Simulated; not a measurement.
# Stack of 2H-HfCl2 under TaSi2P4, unshifted in a perpendicular field, part 2 of 4

Wanted: the out-of-plane response of the stack of 2H-HfCl2 under TaSi2P4, unshifted. A positive field points along +c.

Plane-wave DFT, PBE-D4, built-in PAW.

So far. Step 2 (Relaxation): The lattice constant a goes from 3.520 to 3.450 Å.

### Step 3. Atoms held, field 0, start network

A sawtooth potential applies the field, turning back in the middle of the vacuum. With the dipole correction the typed value is the field outside the slab. The induced dipole is small, so the SCF threshold is tight.

The cell differs from the one that the last finished run ended in (c 61.804 → 34.028 Å).

The input, input.yaml:

```yaml
crystal:
  lattice:
    - [3.4496797005, 0.0, 0.0]
    - [-1.7248398502, 2.9875102555, 0.0]
    - [0.0, 0.0, 34.0281710658]
  atoms:
    - { symbol: Cl, position: [0.3333333333, 0.6666666667, 0.264486739] }
    - { symbol: Hf, position: [0.0, 0.0, 0.313897281] }
    - { symbol: Cl, position: [0.3333333333, 0.6666666667, 0.3628322611] }
    - { symbol: P, position: [0.0, 0.0, 0.4558934328] }
    - { symbol: Si, position: [0.3333333333, 0.6666666667, 0.486198275] }
    - { symbol: P, position: [0.3333333333, 0.6666666667, 0.5516435123] }
    - { symbol: Ta, position: [0.0, 0.0, 0.5956468117] }
    - { symbol: P, position: [0.3333333333, 0.6666666667, 0.6396399036] }
    - { symbol: Si, position: [0.3333333333, 0.6666666667, 0.705329586] }
    - { symbol: P, position: [0.0, 0.0, 0.735513261] }
kpoints:
  mp_grid: { grid: [18, 18, 1] }
  band_path:
    path: [[0, 0, 0], [0.5, 0, 0], [0.33333333, 0.33333333, 0], [0, 0, 0]]
    npoints: 16
hamiltonian:
  xc: pbe
  dispersion: d4
scf:
  occupations: { method: fermi_dirac, width: 0.02585 }
  convergence: { dr2_threshold: 1.0e-10 }
efield:
  axis: 3
  dipole_correction: true
  ramp_position: 0.97
  ramp_width: 0.06
  amplitude: 0
output:
  dos: { projected: true, e_range: [-6, 5] }
  bader: true
  write_potential: true
  write_density: true
  volumetric_format: npy
  elf: true
```

Run with:

```bash
$ dft run input.yaml --threads 4 --pin off --max-ram 12288MiB --backend cpu --events-out ev --progress --plain --runs-dir out
```

Numbers of over 12 decimals in the logs are rounded to 6 here.

The log of the run:

```text
[...]
Crystal: 10 atoms, lattice volume = 350.693 Å³
Basis set: ecut = 420 eV, 6809 PW (Γ)
Bands: 51, of which v1, the nominal top of the filled ones, is band 41 counted from 1 (40 counted from 0)
Symmetry: 6 space group operations
[...]
k-points: 37 of 324 (time reversal used)
[...]
SCF iter   1: F=—  HF=-32116.639056 eV  |F-HF|=—  |Δ(HF+E_count)|=         —  Δρ=4.50e-3  dr2=3.37e0  ethr=1.77e-3  p=-0.028 e·Å  D=-1.47e-2 V/Å  ΔV_dip=0.50 eV  dr2_dipole=1.90e0  V_vac-E_F(+/−)=4.96/4.46 eV  ⟨swp⟩=11.1  Hψ=10311  notcnv=0  defer=11
efield: sawtooth ramp at fractional position 0.9700 (set: `efield.ramp_position`, or a place that a band, a saddle search or an elastic batch's reference lends), width 0.0600; the density the first Hamiltonian is built on has a dipole p = -0.028 e·Å; the dipole correction subtracts the counter field D = -1.47e-2 V/Å, which shifts the + side's vacuum level by +0.50 eV against the − side's; the planar-averaged density in the ramp window peaks in size at 2.1e-5 e/Å³
[...]
SCF iter   2: F=—  HF=-32116.601454 eV  |F-HF|=—  |Δ(HF+E_count)|=   3.76e-2  Δρ=1.47e-3  dr2=1.27e-1  ethr=1.77e-3  p=-0.075 e·Å  D=-3.90e-2 V/Å  ΔV_dip=1.33 eV  dr2_dipole=6.73e-2  V_vac-E_F(+/−)=5.35/4.02 eV  ⟨swp⟩=1.2  Hψ=2191  notcnv=0  defer=27
[...]
SCF iter  12: F=-32116.595496 eV  HF=-32116.595496 eV  |F-HF|=1.46e-11  |Δ(HF+E_count)|=  6.18e-11  Δρ=7.76e-8  dr2=2.67e-11  ethr=1.00e-12  p=-0.085 e·Å  D=-4.39e-2 V/Å  ΔV_dip=1.49 eV  dr2_dipole=4.88e-13  V_vac-E_F(+/−)=5.36/3.87 eV  ⟨swp⟩=3.0  Hψ=4592  notcnv=0
SCF 1 converged in 12 iterations: F = -32116.595496 eV  dr2 = 2.67e-11
[...]
NSCF: frozen V_eff on 49 k-points
efield: sawtooth ramp at fractional position 0.9700 (kept from the solve that this one continues, or follows in the run), width 0.0600; the density the first Hamiltonian is built on has a dipole p = -0.085 e·Å; the dipole correction subtracts the counter field D = -4.39e-2 V/Å, which shifts the + side's vacuum level by +1.49 eV against the − side's; the planar-averaged density in the ramp window peaks in size at 1.8e-6 e/Å³
[...]
SCF converged after 12 iterations
Free energy (F): -32116.595496 eV
[...]
Internal energy: -32116.588563 eV  (E = F + TS)
E sigma→0 (E₀):  -32116.592030 eV
Entropy (-TS):   -0.006932 eV (-0.693 meV/atom)
Fermi energy:    3.199936 eV
Dipole field:    D = -0.043920 V/Å  (p = -0.085120 e·Å, saw-weighted, corrected)
Work function:   Φ+ = 5.3637 eV   Φ− = 3.8691 eV
Levels:          The Fermi level and band energies are counted from a zero that moves with the ramp; work functions are not
[...]
--- Band table (eV; the first three rows and the last of 37) ---
  k-point 0: bands = [... 37 lower, 2.9048, 2.9048, 3.0620, 3.4742, 4.7260, 4.7260, 4.8075, 5.4826, ... 6 higher]
  k-point 1: bands = [... 37 lower, 2.8310, 2.8341, 3.0521, 3.4815, 4.6756, 4.7624, 4.9894, 5.4512, ... 6 higher]
  k-point 2: bands = [... 37 lower, 2.6340, 2.6452, 2.9836, 3.4530, 4.6385, 4.8748, 5.3470, 5.4461, ... 6 higher]
  k-point 36: bands = [... 37 lower, 1.5116, 2.3469, 3.3085, 4.0313, 4.9738, 5.1930, 5.3845, 5.4781, ... 6 higher]
--- Bader charges: 10 sites ---
  site symbol  charge [e]  shift [e]
     0     Cl     -0.7139     0.0000
     1     Hf      1.4490     0.0000
     2     Cl     -0.7041     0.0000
     3      P     -1.4443     0.0183
     4     Si      1.9311     0.0253
     5      P     -1.2457     0.0108
     6     Ta      1.4607     0.0075
     7      P     -1.2372     0.0106
     8     Si      1.9242     0.0259
     9      P     -1.4198     0.0190
  estimated error of the sums over rays = 8.4e-4 e
```

Wall time 52 s (4 threads of AMD EPYC 9R14 (Zen 4), shared host); peak memory 1.3 GiB.

Numbers from this step:

* energy at zero smearing: -32116.5920 eV
* work function, upper face: 5.364 eV
* work function, lower face: 3.869 eV
* dipole along the normal: -0.08512 e·Å
* step between the vacuum levels: 1.495 eV

Running mean over a fixed 2.7 Å (it still follows the layers) of the planar mean; the ramp of the sawtooth is left out. The electron's electrostatic potential energy less the Fermi level by z:

| z (Å) | electron's electrostatic potential energy less the Fermi level (eV) |
| --- | --- |
| 4 | 3.87 |
| 5 | 3.87 |
| 6 | 3.85 |
| 7 | 3.32 |
| 8 | -0.571 |
| 9 | -4.64 |
| 10 | -8.76 |
| 11 | -8.56 |
| 12 | -6.48 |
| 13 | -1.72 |
| 14 | 0.231 |
| 15 | -4.15 |
| 16 | -8.15 |
| 17 | -5.81 |
| 18 | -4.55 |
| 19 | -7.07 |
| 20 | -9.56 |
| 21 | -9.42 |
| 22 | -4.67 |
| 23 | -4.93 |
| 24 | -7.16 |
| 25 | -6.74 |
| 26 | -0.899 |
| 27 | 4.43 |
| 28 | 5.31 |
| 29 | 5.36 |
| 30 | 5.36 |

The density of states has structure finer than the step of the table below, so its rows give means over 0.2 eV, whole bins alone (the curve runs from -6 to 1.99 eV). Peaks (eV: height): -5.20: 13.0, -5.09: 15.2, -4.95: 14.0, -4.84: 13.8, -2.22: 10.1, -1.73: 11.1, -1.18: 10.4.

The density of states by energy, zero at the Fermi level; means over each step:

energy (eV), density of states (states/eV a cell) and a bar:
```
     -5.8        3.9 ##########
     -5.6        5.2 #############
     -5.4        5.6 ##############
     -5.2        9.9 ########################
     -5.0       12.3 ##############################
     -4.8        8.4 ####################
     -4.6        5.3 #############
     -4.4        4.9 ############
     -4.2        4.6 ###########
     -4.0        2.5 ######
     -3.8        4.1 ##########
     -3.6        2.4 ######
     -3.4        3.6 #########
     -3.2        3.8 #########
     -3.0        4.0 ##########
     -2.8        4.5 ###########
     -2.6        4.7 ###########
     -2.4        4.5 ###########
     -2.2        6.6 ################
     -2.0        4.1 ##########
     -1.8        5.0 ############
     -1.6        5.9 ##############
     -1.4        5.7 ##############
     -1.2        6.7 ################
     -1.0        4.8 ############
     -0.8        4.5 ###########
     -0.6        4.6 ###########
     -0.4        3.1 ########
     -0.2        4.1 ##########
      0.0        3.3 ########
      0.2        2.0 #####
      0.4        0.7 ##
      0.6        0.5 #
      0.8        0.2 
      1.0        0.0 
      1.2        0.0 
      1.4        2.3 ######
      1.6        3.2 ########
      1.8        4.6 ###########
```

Projected DOS per atom over height of the atomic layer and energy from the Fermi level. Layers: Cl Hf Cl P Si P Ta P Si P from below.

Ten even steps from '0' (0.00 states/eV) to '9' (3.16 states/eV), each cell a mean:
```
0401101011
0300000000
0000000000
0000000000
0000002000
0100005000
0400002000
0700012100
0101033402
0003033303
0002022213
0004122213
0003121112
0002111112
0001111111
0001111111
0001111111
0001122211
5171121111
9192221211
5151000000
4040000000
```
Columns: height of the atomic layer (Å) from 9 to 25.0 (not evenly spaced); rows upwards: energy from the Fermi level (eV) from -5.96 to 1.96.

Electronic bands along the path, in eV, zero at the Fermi level:

| point | band 37 | band 38 | band 39 | band 40 | band 41 | band 42 | band 43 | band 44 |
| --- | --- | --- | --- | --- | --- | --- | --- | --- |
| Γ | -0.86 | -0.30 | -0.30 | -0.14 | 0.27 | 1.53 | 1.53 | 1.61 |
| halfway | -1.32 | -1.22 | -0.98 | -0.65 | -0.17 | 1.70 | 1.93 | 2.11 |
| M | -1.85 | -1.69 | -0.95 | -0.77 | -0.20 | 1.30 | 1.53 | 2.21 |
| halfway | -2.04 | -1.69 | -1.13 | -0.49 | 0.19 | 2.07 | 2.30 | 2.79 |
| K | -2.74 | -1.69 | -0.85 | 0.11 | 0.83 | 1.77 | 1.99 | 2.18 |
| halfway | -1.56 | -1.19 | -1.13 | -0.61 | -0.10 | 1.58 | 2.30 | 2.58 |
| Γ | -0.86 | -0.30 | -0.30 | -0.14 | 0.27 | 1.53 | 1.53 | 1.61 |

Valence density in the ca plane at fractional y = 0.667, with atoms of Cl and Si and P within 0.2 Å of it. It is the smooth field of the valence electrons, not physical close to the nuclei.

Ten even steps from '0' (0.0 e/Å³) to '9' (1.7 e/Å³), each cell a mean:
```
00000013210000000001122100000011122111000000
00000023310000000001121100000001122211000000
00111112211110000001122110000111112111110000
02453211112453100000122211112233211123321111
26998410125999410000012112233334311234333221
39529510138718710000011002344102311231024431
38879410127969610000011002334213311232134321
14786210114786200000112211123344211234332211
01222111111221000000122211001122211122211001
```
Columns run along c (16.0 Å, from fractional 0.24 to 0.71 of the cell), rows up along a (3.4 Å). Atoms in or near the plane, at fractional coordinates: Cl at (0.26, 0.33), Cl at (0.36, 0.33), Si at (0.49, 0.33), P at (0.55, 0.33), P at (0.64, 0.33), Si at (0.71, 0.33).

ELF in the ca plane at fractional y = 0.667, with atoms of Cl and Si and P within 0.2 Å of it. It is the smooth field of the valence electrons, not physical close to the nuclei.

Ten even steps from '0' (0.01) to '9' (0.92), each cell a mean:
```
01221013210222000377777642112443112124431013
00000013210000000478766531001222122112210002
24554112112555300257778753224675211246653224
78998511137999740024578865567898622479877655
99888831258889971001356436897447742576358984
99537841268538982000232346997002632550029994
99768841268768982001243336997114742562039984
89999721148999860012467656787788732588778875
57886311114787520145678864346787421268875435
```
Columns run along c (16.0 Å, from fractional 0.24 to 0.71 of the cell), rows up along a (3.4 Å). Atoms in or near the plane, at fractional coordinates: Cl at (0.26, 0.33), Cl at (0.36, 0.33), Si at (0.49, 0.33), P at (0.55, 0.33), P at (0.64, 0.33), Si at (0.71, 0.33).

Electrostatic potential energy in the ca plane at fractional y = 0.667, with atoms of Cl and Si and P within 0.2 Å of it. With pseudopotentials it is smooth inside the atoms' cores, unlike the true potential.

Values in eV, 5 rows by 16 columns, each cell a mean:
```
  8   7   7   4  -5  -5   4   7   7   0   2   6   6   2  -9   2
  8   7   5   1  -2  -2   1   6   7   2  -1   3   3   1  -4   1
  8   7  -9 -33   0  -1 -34  -6   7   2 -32 -16 -25 -25   2 -26
  8   7 -15 -45  -1  -3 -46 -11   7   1 -43 -24 -35 -35   2 -36
  8   7   2  -8   0   0  -8   3   7   3  -9  -2  -4  -6   0  -6
```
Columns run along c (16.0 Å, from fractional 0.17 to 0.64 of the cell; values clipped at the 3rd and 97th percentile), rows up along a (3.4 Å). Atoms in or near the plane, at fractional coordinates: Cl at (0.26, 0.33), Cl at (0.36, 0.33), Si at (0.49, 0.33), P at (0.55, 0.33), P at (0.64, 0.33).

The work function of the upper face is 5.36 eV.

### Step 4. Atoms held, field 0.03 V/Å

Changes to input.yaml since step 3:

```diff
@@ -32,6 +32,4 @@
   ramp_width: 0.06
-  amplitude: 0
+  amplitude: 0.03
 output:
-  dos: { projected: true, e_range: [-6, 5] }
-  bader: true
   write_potential: true
@@ -39,2 +37 @@
   volumetric_format: npy
-  elf: true
```

The log of the run:

```text
[...]
Crystal: 10 atoms, lattice volume = 350.693 Å³
Basis set: ecut = 420 eV, 6809 PW (Γ)
Bands: 51, of which v1, the nominal top of the filled ones, is band 41 counted from 1 (40 counted from 0)
Symmetry: 6 space group operations
[...]
k-points: 37 of 324 (time reversal used)
[...]
k-point 0: bands = [... 37 lower, 2.9080, 2.9080, 3.0613, 3.4777, 4.7259, 4.7259, 4.8040, 5.4821, ... 6 higher]
  k-point 1: bands = [... 37 lower, 2.8340, 2.8372, 3.0514, 3.4852, 4.6752, 4.7623, 4.9852, 5.4506, ... 6 higher]
  k-point 2: bands = [... 37 lower, 2.6371, 2.6483, 2.9829, 3.4567, 4.6373, 4.8747, 5.3417, 5.4454, ... 6 higher]
  k-point 36: bands = [... 37 lower, 1.5174, 2.3527, 3.3088, 4.0342, 4.9781, 5.1972, 5.3869, 5.4779, ... 6 higher]
[key lines of the parts left out:]
SCF converged after 20 iterations
Free energy (F): -32116.593395 eV
Fermi energy:    3.202300 eV
Dipole field:    D = -0.028362 V/Å  (p = -0.054967 e·Å, saw-weighted, corrected)
```

Run time: 55 s. Hardware: 4 threads; peak memory 1.2 GiB.

The dipole is -0.0550 e·Å, 0.0302 e·Å from its value without field.

### Step 5. Atoms held, field -0.03 V/Å

Changes to input.yaml since step 4:

```diff
@@ -32,3 +32,3 @@
   ramp_width: 0.06
-  amplitude: 0.03
+  amplitude: -0.03
 output:
```

The log of the run:

```text
[...]
Crystal: 10 atoms, lattice volume = 350.693 Å³
Basis set: ecut = 420 eV, 6809 PW (Γ)
Bands: 51, of which v1, the nominal top of the filled ones, is band 41 counted from 1 (40 counted from 0)
Symmetry: 6 space group operations
[...]
k-points: 37 of 324 (time reversal used)
[...]
k-point 0: bands = [... 37 lower, 2.9016, 2.9016, 3.0626, 3.4707, 4.7261, 4.7261, 4.8108, 5.4830, ... 6 higher]
  k-point 1: bands = [... 37 lower, 2.8281, 2.8309, 3.0527, 3.4778, 4.6759, 4.7624, 4.9934, 5.4518, ... 6 higher]
  k-point 2: bands = [... 37 lower, 2.6309, 2.6420, 2.9843, 3.4491, 4.6396, 4.8748, 5.3519, 5.4467, ... 6 higher]
  k-point 36: bands = [... 37 lower, 1.5057, 2.3411, 3.3080, 4.0284, 4.9694, 5.1888, 5.3821, 5.4782, ... 6 higher]
[key lines of the parts left out:]
SCF converged after 19 iterations
Free energy (F): -32116.598502 eV
Fermi energy:    3.197526 eV
Dipole field:    D = -0.059480 V/Å  (p = -0.115276 e·Å, saw-weighted, corrected)
```

Run time: 55 s. Hardware: 4 threads; peak memory 1.2 GiB; 3.6 min of CPU time.

The dipole is -0.115 e·Å, -0.0302 e·Å from its value without field.

### Step 6. Single point, field 0.15 V/Å

Changes to input.yaml since step 5:

```diff
@@ -30,5 +30,5 @@
   dipole_correction: true
-  ramp_position: 0.97
-  ramp_width: 0.06
-  amplitude: -0.03
+  ramp_position: 0.9639
+  ramp_width: 0.0738
+  amplitude: 0.15
 output:
```

The log of the run:

```text
[...]
Crystal: 10 atoms, lattice volume = 350.693 Å³
Basis set: ecut = 420 eV, 6809 PW (Γ)
Bands: 51, of which v1, the nominal top of the filled ones, is band 41 counted from 1 (40 counted from 0)
Symmetry: 6 space group operations
[...]
k-points: 37 of 324 (time reversal used)
[...]
k-point 0: bands = [... 37 lower, 2.9171, 2.9171, 3.0546, 3.4883, 4.7215, 4.7215, 4.7848, 5.4763, ... 6 higher]
  k-point 1: bands = [... 37 lower, 2.8421, 2.8463, 3.0445, 3.4966, 4.6697, 4.7579, 4.9624, 5.4441, ... 6 higher]
  k-point 2: bands = [... 37 lower, 2.6457, 2.6572, 2.9761, 3.4684, 4.6282, 4.8705, 5.3129, 5.4390, ... 6 higher]
  k-point 36: bands = [... 37 lower, 1.5369, 2.3726, 3.3064, 4.0420, 4.9918, 5.2101, 5.3928, 5.4732, ... 6 higher]
[key lines of the parts left out:]
SCF converged after 22 iterations
Free energy (F): -32116.594036 eV
Fermi energy:    3.208227 eV
Dipole field:    D = 0.033876 V/Å  (p = 0.065654 e·Å, saw-weighted, corrected)
```

Wall time 62 s (4 threads); peak memory 1.2 GiB; 4 min of CPU time.

The dipole is 0.0657 e·Å, 0.151 e·Å from its value without field.

### Step 7. Single point, field 0.25 V/Å

Changes to input.yaml since step 6:

```diff
@@ -32,3 +32,3 @@
   ramp_width: 0.0738
-  amplitude: 0.15
+  amplitude: 0.25
 output:
```

The log of the run:

```text
[...]
Crystal: 10 atoms, lattice volume = 350.693 Å³
Basis set: ecut = 420 eV, 6809 PW (Γ)
Bands: 51, of which v1, the nominal top of the filled ones, is band 41 counted from 1 (40 counted from 0)
Symmetry: 6 space group operations
[...]
k-points: 37 of 324 (time reversal used)
[...]
k-point 0: bands = [... 37 lower, 2.9258, 2.9258, 3.0489, 3.4981, 4.7180, 4.7180, 4.7664, 5.4717, ... 6 higher]
  k-point 1: bands = [... 37 lower, 2.8497, 2.8549, 3.0388, 3.5071, 4.6652, 4.7545, 4.9394, 5.4384, ... 6 higher]
  k-point 2: bands = [... 37 lower, 2.6537, 2.6657, 2.9706, 3.4790, 4.6201, 4.8673, 5.2815, 5.4337, ... 6 higher]
  k-point 36: bands = [... 37 lower, 1.5538, 2.3904, 3.3045, 4.0494, 5.0039, 5.2216, 5.3985, 5.4696, ... 6 higher]
[key lines of the parts left out:]
SCF converged after 25 iterations
Free energy (F): -32116.605627 eV
Fermi energy:    3.214101 eV
Dipole field:    D = 0.085741 V/Å  (p = 0.166170 e·Å, saw-weighted, corrected)
```

The job ended after 62 s (4 threads; peak memory 1.2 GiB; 4.1 min of CPU time).

The dipole is 0.166 e·Å, 0.251 e·Å from its value without field.

### Step 8. Single point, field -0.25 V/Å

Changes to input.yaml since step 7:

```diff
@@ -32,4 +32,6 @@
   ramp_width: 0.0738
-  amplitude: 0.25
+  amplitude: -0.25
 output:
+  dos: { projected: true, e_range: [-6, 5] }
+  bader: true
   write_potential: true
@@ -37 +39,2 @@
   volumetric_format: npy
+  elf: true
```

The log of the run:

```text
[...]
Crystal: 10 atoms, lattice volume = 350.693 Å³
Basis set: ecut = 420 eV, 6809 PW (Γ)
Bands: 51, of which v1, the nominal top of the filled ones, is band 41 counted from 1 (40 counted from 0)
Symmetry: 6 space group operations
[...]
k-points: 37 of 324 (time reversal used)
[...]
--- Bader charges: 10 sites ---
  site symbol  charge [e]  shift [e]
     0     Cl     -0.7055     0.0000
     1     Hf      1.4552     0.0000
     2     Cl     -0.7050     0.0000
     3      P     -1.4437     0.0183
     4     Si      1.9307     0.0254
     5      P     -1.2457     0.0108
     6     Ta      1.4597     0.0075
     7      P     -1.2375     0.0106
     8     Si      1.9261     0.0256
     9      P     -1.4344     0.0187
  estimated error of the sums over rays = 8.9e-4 e
[key lines of the parts left out:]
SCF converged after 23 iterations
Free energy (F): -32116.648191 eV
Fermi energy:    3.180514 eV
Dipole field:    D = -0.173602 V/Å  (p = -0.336450 e·Å, saw-weighted, corrected)
```

It took 75 s on 4 threads; peak memory 1.3 GiB.

The dipole is -0.336 e·Å, -0.251 e·Å from its value without field.

(Part 2 of 4 ends here.)

[Logs are printed without paths, hosts, clocks, repeated set-up lines and the standing remarks that a program may print on its own settings, such as how far it seeks lower states.]

[Hosts, paths, dates, database ids (printed as entryN), source tags and the programs' standing remarks are cut or masked in the printed files.]

[Maps of the electrostatic potential energy from the program leave out the sawtooth potential of an applied field or a dipole correction, so their vacuum need not be flat; planar profiles and work functions include it.]

[The density of states shown here was stored with 400 of the rows of the run's finer table, so its peaks can read low, often by over a quarter, or be missed, and its means over a window can be off by a tenth or more.]
